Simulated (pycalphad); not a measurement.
Effect of Ti content in Nb-Ti

Source of the numbers: pycalphad with the COST 507 light-alloy database (1999); pressure 1 atm. The database dates from 1999; later assessments differ in places, in temperatures and in the compounds included. Phase fractions are per mole of atoms. Kinetics are ignored, which matters at the lower temperatures.

```json
[
 {"alloy": "Nb-12.49Ti (wt.%)", "liquidus (K)": "…", "first solid": "bcc", "solidus (K)": "…", "phases at 1100 K": "bcc 1.00"},
 {"alloy": "Nb-28.32Ti (wt.%)", "liquidus (K)": "2373", "first solid": "bcc", "solidus (K)": "2259", "phases at 1100 K": "bcc 1.00"},
 {"alloy": "Nb-77.21Ti (wt.%)", "liquidus (K)": "2001", "first solid": "bcc", "solidus (K)": "1980", "phases at 1100 K": "bcc 1.00"}
]
```

Problem. What belongs in the gaps?

Solution. 
- Nb-12.49Ti (wt.%), liquidus (K): 2551
- Nb-12.49Ti (wt.%), solidus (K): 2456
